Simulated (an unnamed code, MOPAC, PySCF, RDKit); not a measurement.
Two conformers of C4H10O (SMILES CCOCC), B3LYP-D3(BJ)/def2-TZVP minima.
Conformer 1 (charge 0, multiplicity 1):
```xyz
15

C      2.328     0.551    -0.368
C      1.217    -0.321     0.175
O     -0.026     0.264    -0.160
C     -1.138    -0.475     0.308
C     -2.407     0.237    -0.110
H      2.249     0.640    -1.452
H      2.275     1.552     0.063
H      3.302     0.120    -0.125
H      1.301    -0.420     1.268
H      1.278    -1.335    -0.247
H     -1.090    -0.570     1.402
H     -1.111    -1.493    -0.107
H     -3.283    -0.312     0.239
H     -2.459     0.319    -1.197
H     -2.437     1.243     0.311
```
Conformer 2 (charge 0, multiplicity 1):
| atom | x (Å) | y (Å) | z (Å) |
|---|---|---|---|
| C | 1.7753 | 0.3220 | -0.0419 |
| C | 1.0891 | -0.9990 | 0.2765 |
| O | -0.2340 | -0.8571 | 0.7644 |
| C | -1.2076 | -0.4576 | -0.1928 |
| C | -1.6951 | 0.9602 | 0.0559 |
| H | 2.8136 | 0.1438 | -0.3314 |
| H | 1.7667 | 0.9764 | 0.8310 |
| H | 1.2854 | 0.8419 | -0.8670 |
| H | 1.6320 | -1.5198 | 1.0672 |
| H | 1.0932 | -1.6493 | -0.6090 |
| H | -2.0453 | -1.1568 | -0.1098 |
| H | -0.8041 | -0.5549 | -1.2073 |
| H | -2.4991 | 1.2136 | -0.6398 |
| H | -0.8900 | 1.6851 | -0.0684 |
| H | -2.0802 | 1.0514 | 1.0724 |

No zero-point or thermal terms.

The state that AM1, PM7 reach isn't checked; PM7 holds dispersion and hydrogen-bond terms.

The values were computed with the unnamed code with Gaussian orbitals; MOPAC for AM1, PM7 (differences of heats of formation); PySCF for the dispersion terms; RDKit for the force fields. Values without a source in brackets are computed.

One of these levels gives 4.10 kcal/mol for the electronic energy of conformer 2 less that of conformer 1. Which one is it?
(A) PM7
(B) AM1
(C) MMFF94
(D) PBE-D4/def2-TZVPP

C, MMFF94. The others give 0.65 (AM1), -0.77 (PM7), 2.90 (PBE-D4/def2-TZVPP)
